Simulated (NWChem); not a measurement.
```json
[
 {"": "A", "SMILES": "[NH](C)[GeH3]", "formula": "CH7GeN", "geometry optimised at": "PBE0/def2-SVP"},
 {"": "B", "SMILES": "FC[Si](F)(F)Cl", "formula": "CH2ClF3Si", "geometry optimised at": "PBE0/def2-SVP"},
 {"": "C", "SMILES": "N[Si@@H](OC)F", "formula": "CH6FNOSi", "geometry optimised at": "B3LYP/6-31G* (spherical d)"},
 {"": "D", "SMILES": "C[O][MgH]", "formula": "CH4MgO", "geometry optimised at": "B3LYP/6-31G* (spherical d)"}
]
```

Problem. Rank by dipole moment, lowest first, as NWChem gives it at M06-2X/6-31G*. Flexible species stand in one conformer each, which need not be the lowest.

Solution. D (0.33 D), A (0.90 D), B (2.01 D), C (2.49 D)
